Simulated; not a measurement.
# Minibands of ZnSe/BeTe superlattices, part 4 of 5

Aim: gap, minibands and decay constants of ZnSe/BeTe superlattices of several periods. The crystals are ZnSe zinc blende(111) and BeTe zinc blende(111), on a common net of side 4.059 Å (+0.0 % and +1.4 % against typed lattice constants near PBE's). Layer spacings come from each crystal relaxed along the normal on that net, and the joins take the mean spacing. The stacks are then relaxed. The first steps treat the bulk crystals alone. PBEsol has lattice constants of its own, so the true strain differs.

PBEsol DFT, plane waves, PAW files (the session's first sound run).

So far, gap on path (eV): step 3 (the bulk crystal and its band edges, strain 0.0001, crystal ZnSe zinc …) 1.02; step 5 (the bulk crystal and its band edges, strain 0.0142, crystal BeTe zinc …) 1.73; step 7 (band edges of the superlattice, atomic layers of each crystal 4×8) 1.51.

### Step 10. Band edges of the superlattice, atomic layers of each crystal 6×6

Another period, with its own band edges.

File input.yaml:

```yaml
crystal:
  lattice:
    - [4.059, 0.0, 0.0]
    - [-2.0295, 3.515197114, 0.0]
    - [0.0, 0.0, 19.2407246692]
  atoms:
    - { symbol: Se, position: [0.0, 0.0, -0.005799764] }
    - { symbol: Zn, position: [0.3333333333, 0.6666666667, 0.0346474239] }
    - { symbol: Se, position: [0.3333333333, 0.6666666667, 0.1614082735] }
    - { symbol: Zn, position: [0.6666666667, 0.3333333333, 0.2017030278] }
    - { symbol: Se, position: [0.6666666667, 0.3333333333, 0.328533669] }
    - { symbol: Zn, position: [0.0, 0.0, 0.3692014324] }
    - { symbol: Te, position: [0.0, 0.0, 0.505687756] }
    - { symbol: Be, position: [0.3333333333, 0.6666666667, 0.5455278086] }
    - { symbol: Te, position: [0.3333333333, 0.6666666667, 0.6718703235] }
    - { symbol: Be, position: [0.6666666667, 0.3333333333, 0.7121924579] }
    - { symbol: Te, position: [0.6666666667, 0.3333333333, 0.8383655604] }
    - { symbol: Be, position: [0.0, 0.0, 0.8792129405] }
kpoints:
  mp_grid: { grid: [8, 8, 2] }
  band_path: { path: [VBM, CBM], npoints: 24 }
scf:
  occupations: { method: fixed }
  max_iter: 120
hamiltonian:
  xc: pbesol
output:
  eigenvalues: true
  write_potential: true
  write_density: true
  volumetric_format: npy
```

Launch:

```sh
$ dft run input.yaml --threads 4 --pin off --max-ram 8192MiB --backend cpu --events-out ev --progress --plain --runs-dir out
```

Numbers of over 12 decimals in the logs are rounded to 6 here.

Log:

```text
[...]
Crystal: 12 atoms, lattice volume = 274.530 Å³
Basis set: ecut = 420 eV, 5345 PW (Γ)
Bands: 83, of which v1, the nominal top of the filled ones, is band 69 counted from 1 (68 counted from 0)
Symmetry: 6 space group operations
[...]
k-points: 20 of 128 (time reversal used)
[...]
SCF iter   1: F=—  HF=-47097.066927 eV  |F-HF|=—  |Δ(HF+E_count)|=         —  Δρ=3.35e-3  dr2=7.18e-2  ethr=1.77e-3  ⟨swp⟩=5.4  Hψ=5869  notcnv=0  defer=214
[...]
SCF iter   9: F=-47097.046925 eV  HF=-47097.046925 eV  |F-HF|=9.69e-9  |Δ(HF+E_count)|=   6.76e-8  Δρ=3.17e-6  dr2=3.54e-8  ethr=7.25e-11  ⟨swp⟩=3.1  Hψ=4377  notcnv=0
SCF 1 converged in 9 iterations: F = -47097.046925 eV  dr2 = 3.54e-8
[...]
SCF converged after 9 iterations
Free energy (F): -47097.046925 eV
[...]
Internal energy: -47097.046925 eV  (E = F + TS)
E sigma→0 (E₀):  -47097.046925 eV
Fermi energy:    6.866509 eV
[...]
--- Band table (eV; the first three rows and the last of 20) ---
  k-point 0: bands = [... 65 lower, 6.4565, 6.8556, 6.8556, 6.8665, 8.2367, 8.8153, 8.9320, 9.8697, ... 10 higher]
  k-point 1: bands = [... 65 lower, 6.5218, 6.5218, 6.8405, 6.8405, 8.5187, 8.8023, 8.8352, 9.8782, ... 10 higher]
  k-point 2: bands = [... 65 lower, 6.1144, 6.3555, 6.6817, 6.7250, 9.0237, 9.5441, 9.5862, 10.3624, ... 10 higher]
  k-point 19: bands = [... 65 lower, 4.8738, 4.9800, 5.2687, 5.4964, 10.2939, 10.3134, 10.5067, 10.7949, ... 10 higher]
```

Elapsed: 63 s, on 4 threads of Arm Neoverse V2, shared host; peak memory 1.1 GiB.

Numbers from this step:

* free energy: -47097.0469 eV
* Fermi energy: 6.867 eV
* gap on the k-mesh: 1.370 eV
* gap on path: 1.370 eV, by band count; negative where bands overlap
* edge places on path: 0.002016, 0.01613 1/A along the path

The electronic bands at the labelled points (eV, zero at the Fermi level (highest filled level under fixed occupations); v1 is the highest filled band, c1 the lowest empty one):

```
  point     v4     v3     v2    v1    c1    c2    c3    c4
    VBM  -0.41  -0.02  -0.01  0.00  1.38  1.95  2.07  3.01
halfway  -0.41  -0.01  -0.01  0.00  1.37  1.95  2.07  3.00
    CBM  -0.41  -0.01  -0.01  0.00  1.37  1.95  2.07  3.00
```

The searched edges give 1.37 eV, as on the mesh.

Between step 7 and this run (ZnSe (6) / BeTe (6) and atomic layers of each crystal 6×6) the value for the gap on path moves from 1.51 eV to 1.37 eV.

### Step 11. Minibands and complex bands along the stacking, atomic layers of each crystal 6×6

This step: PBEsol DFT, plane waves, PAW files; complex bands by layer matching along the plane's normal.

The whole cell is now the period, so open channels are minibands and Im kz is the decay through the stack.

Edit input.yaml of step 10 so:

```diff
@@ -20,3 +20,2 @@
   mp_grid: { grid: [8, 8, 2] }
-  band_path: { path: [VBM, CBM], npoints: 24 }
 scf:
@@ -28,4 +27,6 @@
   eigenvalues: true
-  write_potential: true
-  write_density: true
-  volumetric_format: npy
+  transmission:
+    leads: [[0, 0]]
+    kpoints: [[0.0, 0.0], [0.5, 0.0]]
+    e_range: [-1.5, 2.87]
+    de: 0.06
```

Log:

```text
[...]
Crystal: 12 atoms, lattice volume = 274.530 Å³
Basis set: ecut = 420 eV, 5345 PW (Γ)
Bands: 83, of which v1, the nominal top of the filled ones, is band 69 counted from 1 (68 counted from 0)
Symmetry: 6 space group operations
[...]
k-points: 20 of 128 (time reversal used)
[...]
SCF iter   1: F=—  HF=-47097.066927 eV  |F-HF|=—  |Δ(HF+E_count)|=         —  Δρ=3.35e-3  dr2=7.18e-2  ethr=1.77e-3  ⟨swp⟩=5.4  Hψ=5869  notcnv=0  defer=214
[...]
SCF iter   9: F=-47097.046925 eV  HF=-47097.046925 eV  |F-HF|=9.69e-9  |Δ(HF+E_count)|=   6.76e-8  Δρ=3.17e-6  dr2=3.54e-8  ethr=7.25e-11  ⟨swp⟩=3.1  Hψ=4377  notcnv=0
SCF 1 converged in 9 iterations: F = -47097.046925 eV  dr2 = 3.54e-8
[...]
transmission: 24 of 48 steps passed
transmission: 48 of 48 steps passed
SCF converged after 9 iterations
Free energy (F): -47097.046925 eV
[...]
Internal energy: -47097.046925 eV  (E = F + TS)
E sigma→0 (E₀):  -47097.046925 eV
Fermi energy:    6.866509 eV
[...]
--- Band table (eV; the first three rows and the last of 20) ---
  k-point 0: bands = [... 65 lower, 6.4565, 6.8556, 6.8556, 6.8665, 8.2367, 8.8153, 8.9320, 9.8697, ... 10 higher]
  k-point 1: bands = [... 65 lower, 6.5218, 6.5218, 6.8405, 6.8405, 8.5187, 8.8023, 8.8352, 9.8782, ... 10 higher]
  k-point 2: bands = [... 65 lower, 6.1144, 6.3555, 6.6817, 6.7250, 9.0237, 9.5441, 9.5862, 10.3624, ... 10 higher]
  k-point 19: bands = [... 65 lower, 4.8738, 4.9800, 5.2687, 5.4964, 10.2939, 10.3134, 10.5067, 10.7949, ... 10 higher]
--- Transmission ---
  basis      : 121 plane waves across, 24 finite elements along
  points     : 2, as listed
[...]
channels       : 0.000000e0 a spin
[...]
slowest decay  : 0.0999 /Å at (0.0000, 0.0000)
```

Elapsed: 22 s, on 4 threads; peak memory 0.95 GiB; 84 s of CPU time.

This step gave:

- decay constant at the filling level, zone centre: 0.09992 Å⁻¹
- decay constant at the filling level, slowest listed point: 0.0999 Å⁻¹

Lower lead, k parallel (0, 0); values up to 0.93665 1/Å, a degenerate pair printed once or twice; energies at which all values exceed this have no row. The Im kz of the slowest decaying states by energy, zero at the highest filled level on the SCF mesh:

```
energy (eV)  decay 1 (Å⁻¹)  decay 2 (Å⁻¹)  decay 3 (Å⁻¹)  decay 4 (Å⁻¹)
    -1.5000          0.352              -              -              -
    -1.2600          0.167              -              -              -
    -1.0200         0.0671              -              -              -
    -0.7800         0.0166         0.0437              -              -
    -0.4800         0.0664              -              -              -
    -0.2400          0.122              -              -              -
     0.0000        0.00168         0.0849              -              -
     0.2400         0.0730          0.275              -              -
     0.4800         0.0935          0.340              -              -
     0.7200          0.101          0.380              -              -
     1.0200         0.0922          0.412          0.913              -
     1.2600         0.0609          0.428          0.883              -
     1.5000          0.437          0.860              -              -
     1.7400         0.0460          0.441          0.664              -
     1.9800          0.440          0.453          0.920              -
     2.2200          0.157          0.435          0.447          0.892
     2.5200          0.269          0.327          0.422          0.855
     2.7600          0.230          0.301          0.407          0.824
```

Lower lead, k parallel (0.5, 0); values up to 0.93665 1/Å, a degenerate pair printed once or twice; energies at which all values exceed this have no row. The Im kz of the slowest decaying states by energy, zero at the highest filled level on the SCF mesh:

```
energy (eV)  decay 1 (Å⁻¹)  decay 2 (Å⁻¹)  decay 3 (Å⁻¹)  decay 4 (Å⁻¹)
      -1.50          0.251              -              -              -
      -1.32         0.0279          0.266              -              -
      -1.14         0.0834          0.277              -              -
      -0.96         0.0941          0.286              -              -
      -0.78         0.0935          0.207          0.292              -
      -0.66          0.121          0.248          0.296              -
      -0.48          0.150          0.292          0.299          0.910
      -0.30          0.170          0.301          0.325          0.881
      -0.12          0.185          0.301          0.350          0.851
       0.00          0.193          0.300          0.364          0.830
       0.06          0.196          0.300          0.371          0.820
       0.24          0.204          0.297          0.387          0.788
       0.42          0.210          0.293          0.401          0.755
       0.60          0.213          0.288          0.411          0.721
       0.72          0.213          0.283          0.417          0.698
       0.90          0.213          0.275          0.424          0.661
       1.08          0.210          0.266          0.429          0.623
       1.26          0.205          0.254          0.432          0.582
       1.44          0.197          0.240          0.434          0.538
       1.62          0.187          0.222          0.434          0.490
       1.80          0.174          0.198          0.433          0.438
       1.98          0.159          0.381          0.431              -
       2.10          0.126          0.136          0.340          0.429
       2.28          0.108          0.278          0.424              -
       2.46         0.0413         0.0416          0.222          0.419
       2.64          0.172          0.412              -              -
       2.82         0.0550          0.118          0.404              -
```

At the listed wavevectors the last open channel is at -0.06 eV and the next at +1.38 eV on the grid. At +0.66 eV, the grid energy nearest the filling level (the middle of the gap on the SCF mesh), the slowest state at the listed wavevectors decays with κ = 0.0999 Å⁻¹, its amplitude falling by e over 10 Å.

### Step 12. Relaxation, stack ZnSe 8 / BeTe 8, atomic layers of each crystal 8×8

This step: PBEsol DFT, plane waves, PAW files.

System of this step: ZnSe (8) / BeTe (8). The cell holds 16 atoms: 4 Se, 4 Zn, 4 Te and 4 Be. Cell: a = 4.059 Å, b = 4.059 Å, c = 25.761 Å, α = 85.5°, β = 94.5°, γ = 120.0°. Regions: 0: ZnSe, 8 atoms (4 Se and 4 Zn); 1: BeTe, 8 atoms (4 Te and 4 Be). The structure's axis is c.

The stack is relaxed at a fixed cell, since the spacings at the joins were only estimated. The total length stays as laid.

File input.yaml:

```yaml
crystal:
  lattice:
    - [4.059, 0.0, 0.0]
    - [-2.0295, 3.515197114, 0.0]
    - [-2.0295, 1.1717323713, 25.6542995589]
  atoms:
    - { symbol: Se, position: [0.0, 0.0, 0.0] }
    - { symbol: Zn, position: [0.3433124935, 0.6566875065, 0.0299374806] }
    - { symbol: Se, position: [0.3750635639, 0.6249364361, 0.1251906916] }
    - { symbol: Zn, position: [0.7183760574, 0.2816239426, 0.1551281721] }
    - { symbol: Se, position: [0.7501271277, 0.2498728723, 0.2503813831] }
    - { symbol: Zn, position: [0.0934396212, -0.0934396212, 0.2803188637] }
    - { symbol: Se, position: [0.1251906916, -0.1251906916, 0.3755720747] }
    - { symbol: Zn, position: [0.4685031851, 0.5314968149, 0.4055095552] }
    - { symbol: Te, position: [0.5001567727, 0.4998432273, 0.500470318] }
    - { symbol: Be, position: [0.843537104, 0.156462896, 0.5306113119] }
    - { symbol: Te, position: [0.8750932088, 0.1249067912, 0.6252796264] }
    - { symbol: Be, position: [0.2184735401, -0.2184735401, 0.6554206204] }
    - { symbol: Te, position: [0.250029645, -0.250029645, 0.7500889349] }
    - { symbol: Be, position: [0.5934099763, 0.4065900237, 0.7802299288] }
    - { symbol: Te, position: [0.6249660811, 0.3750339189, 0.8748982433] }
    - { symbol: Be, position: [0.9683464124, 0.0316535876, 0.9050392372] }
kpoints:
  mp_grid: { grid: [8, 8, 2] }
scf:
  occupations: { method: fixed }
  max_iter: 120
hamiltonian:
  xc: pbesol
output:
  eigenvalues: false
  forces: true
relax:
  f_tol: 0.02
  max_steps: 40
```

Log:

```text
[...]
- { symbol: Te, position: [0.501494, 0.498506, 0.504481] }
    - { symbol: Be, position: [0.844777, 0.155223, 0.534330] }
    - { symbol: Te, position: [0.876368, 0.123632, 0.629103] }
    - { symbol: Be, position: [0.219769, -0.219769, 0.659305] }
    - { symbol: Te, position: [0.251323, -0.251323, 0.753967] }
    - { symbol: Be, position: [0.594725, 0.405275, 0.784175] }
    - { symbol: Te, position: [0.626275, 0.373725, 0.878824] }
    - { symbol: Be, position: [0.969810, 0.030190, 0.909431] }
[...]
[key lines of the parts left out:]
SCF converged after 5 iterations
Free energy (F): -62796.033458 eV
Fermi energy:    6.893131 eV
```

Elapsed: 2.2 min, on 4 threads; peak memory 1.7 GiB; 8.9 min of CPU time.

The steps of the relaxation:

```
step  energy less that of the first step (eV)  largest force component (eV/Å)
   1                                   0.0000                          1.4160
   2                                  -0.1962                          0.6272
   3                                  -0.2392                          0.2304
   4                                  -0.2466                          0.0363
   5                                  -0.2467                          0.0013
```

The atoms that moved most (Å):

```
atom     dx     dy      dz  length
Be16  0.000  0.000   0.113   0.113
 Se1  0.000  0.000  -0.111   0.111
 Se3  0.000  0.000  -0.106   0.106
 Se5  0.000  0.000  -0.103   0.103
 Te9  0.000  0.000   0.103   0.103
 Zn2  0.000  0.000  -0.102   0.102
Be14  0.000  0.000   0.101   0.101
 Se7  0.000  0.000  -0.101   0.101
```

The largest force component on a free atom ends at 0.0013 eV/Å.

(Part 4 of 5 ends here.)

[Logs are printed without paths, hosts, clocks, repeated set-up lines and the standing remarks that a program may print on its own settings, such as how far it seeks lower states.]

[Hosts, paths, dates, database ids (printed as entryN), source tags and the programs' standing remarks are cut or masked in the printed files.]
